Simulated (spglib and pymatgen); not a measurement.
## YbNi4Au in F-43m

```cif
data_Au4Ni16Yb4
_chemical_formula_sum 'Yb4 Ni16 Au4'
_space_group_name_H-M_alt 'F-43m'
_space_group_IT_number 216
_space_group_name_Hall 'F -4 2 3'
_cell_length_a 6.89235
_cell_length_b 6.89235
_cell_length_c 6.89235
_cell_angle_alpha 90.000
_cell_angle_beta 90.000
_cell_angle_gamma 90.000
loop_
_atom_site_label
_atom_site_type_symbol
_atom_site_symmetry_multiplicity
_atom_site_Wyckoff_symbol
_atom_site_fract_x
_atom_site_fract_y
_atom_site_fract_z
_atom_site_occupancy
Yb1 Yb 4 d 0.75000 0.75000 0.75000 1
Ni1 Ni 16 e 0.37499 0.37499 0.37499 1
Au1 Au 4 a 0.00000 0.00000 0.00000 1
```

Task: Do the factor-group analysis of the Γ-point phonons.

Result: Point group -43m, 6 atoms in the primitive cell, 18 modes. Γ = A1 + E + T1 + 4T2. Acoustic: T2. IR active: 3T2. Raman active: A1 + E + 3T2. Silent: T1. (Labels as in phonopy's character tables, standard setting.)

The structure is the DFT-relaxed one (GGA, GGA+U or r2SCAN) of Materials Project entry mp-1024977. By spglib and pymatgen, symprec 0.01 Å.
